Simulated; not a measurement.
A series of runs on NbC (Fm-3m, 2 atoms in the cell)

```yaml
crystal:
  lattice:
    - [0.00000, 2.25405, 2.25405]
    - [2.25405, 0.00000, 2.25405]
    - [2.25405, 2.25405, 0.00000]
  atoms:
    - { symbol: Nb, position: [0.00000, 0.00000, 0.00000] }
    - { symbol: C, position: [0.50000, 0.50000, 0.50000] }
```

Base run A: PBE run with an electronic-structure code, self-consistent single point.

Its settings: kpoints.mp_grid.grid = 13 13 13; hamiltonian.xc = pbe; hamiltonian.pseudopotentials = {kind: paw} (the program's default PAW files); scf.occupations.method = methfessel_paxton; scf.occupations.width = 0.1 eV.

The starting cell comes from a database of computed structures (which also holds hypothetical and non-ambient phases and stackings), without a prior relaxation at this level. Spin polarisation is off. In the base run, with a pressure of about -5 GPa the cell is away from its equilibrium volume at this level. The program's pressure includes its estimate of the finite-basis (Pulay) stress.

Runs:
- B: hamiltonian.xc: pbe → lda [LDA (PW92)]
- C: hamiltonian.xc: pbe → pbesol [PBEsol]
- D: hamiltonian.xc: pbe → rpbe [RPBE]
- E: hamiltonian.xc: pbe → revpbe [revPBE]
- F: hamiltonian.xc: pbe → blyp [BLYP]
- G: hamiltonian.xc: pbe → r2scan [r2SCAN]

| run | pressure (GPa) |
|---|---|
| A | -4.51 |
| B | -16.23 |
| C | -11.55 |
| D | -0.83 |
| E | -1.83 |
| F | ? |
| G | ? |

**Question.** Some entries are withheld; supply them.

**Answer.** 
- F, pressure (GPa): 5.73
- G, pressure (GPa): -5.31

Keys are those of the program.
